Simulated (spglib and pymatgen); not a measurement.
MgMnO3 structure problem

MgMnO3: trigonal, a = 4.9342 Å, b = 4.9342 Å, c = 13.6959 Å, α = 90.00°, β = 90.00°, γ = 120.00°.

**Question.** Compute d for (3 -1 -2) and (3 -2 -1) and their interplanar angle.

**Answer.** d(3 -1 -2) = 1.572 Å, d(3 -2 -1) = 1.604 Å, angle between normals 22.4°; both lie in the zone [-1 -1 -1].

**Question.** Compute d for (-1 3 -1) and (211) and their interplanar angle.

**Answer.** d(-1 3 -1) = 1.604 Å, d(211) = 1.604 Å, angle between normals 61.4°; both lie in the zone [4 -1 -7].

**Question.** Compute d for (213) and (2 -2 3) and their interplanar angle.

**Answer.** d(213) = 1.523 Å, d(2 -2 3) = 1.935 Å, angle between normals 72.4°; both lie in the zone [3 0 -2].

Coordinates from mp-770618 of the Materials Project (computed, not measured). Analysis: spglib and pymatgen, 0.01 Å.
